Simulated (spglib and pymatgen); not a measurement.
Space group P4/mmm (No. 123); a = b = 2.7994 Å, c = 5.8033 Å, α = β = γ = 90.00°

```json
[
 {"atom": "Ga", "site": "2h", "symmetry": "4mm", "x": "0.5000", "y": "0.5000", "z": "0.2843"},
 {"atom": "Cu", "site": "1a", "symmetry": "4/mmm", "x": "0.0000", "y": "0.0000", "z": "0.0000"}
]
```

In a 2×2×2 supercell of the conventional cell, repeated periodically, the Ga atom at (0.5000, 0.5000, 0.2843) of the first cell is replaced by Sc; no atom relaxes.

Q: What space group results, and how do the sites split?

A: Tetragonal, point group 4mm (order 8, from 16), Pearson symbol tP24. Sites in one of the equivalent settings:

Space group P4mm (No. 99); a = b = 5.599 Å, c = 11.607 Å, α = β = γ = 90.00°

```csv
atom,site,symmetry,x,y,z
Sc,1a,4mm,0.0000,0.0000,0.1422
Ga,1a,4mm,0.0000,0.0000,0.6422
Ga,2c,2mm.,0.0000,0.5000,0.1422
Ga,2c,2mm.,0.0000,0.5000,0.6422
Ga,1b,4mm,0.5000,0.5000,0.1422
Ga,1b,4mm,0.5000,0.5000,0.6422
Ga,1a,4mm,0.0000,0.0000,0.3578
Ga,1a,4mm,0.0000,0.0000,0.8578
Ga,2c,2mm.,0.0000,0.5000,0.3578
Ga,2c,2mm.,0.0000,0.5000,0.8578
Ga,1b,4mm,0.5000,0.5000,0.3578
Ga,1b,4mm,0.5000,0.5000,0.8578
Cu,4d,..m,0.2500,0.2500,0.0000
Cu,4d,..m,0.2500,0.2500,0.5000
```

Coordinates from mp-11359 of the Materials Project (computed, not measured). Analysis: spglib and pymatgen, 0.01 Å.
